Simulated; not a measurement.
Input:

Input for the program:
```yaml
crystal:
  periodic: [false, false, false]
  atoms:
    - {symbol: Na, position_ang: [-0.00000000, -0.00000000, -0.16939466]}
    - {symbol: H, position_ang: [0.00000000, 0.00000000, 1.86334128]}
basis:
  gaussian:
    orbitals: def2-TZVPD
hamiltonian:
  xc: {name: B3LYP}
total_charge: -1
magnetization: {spin_polarized: true, initial_magnetization: 1}
output: {forces: true}
```

Q: What final total energy does it print?

A: -162.87989 Eh (B3LYP/def2-TZVPD). The basis has 44 functions.
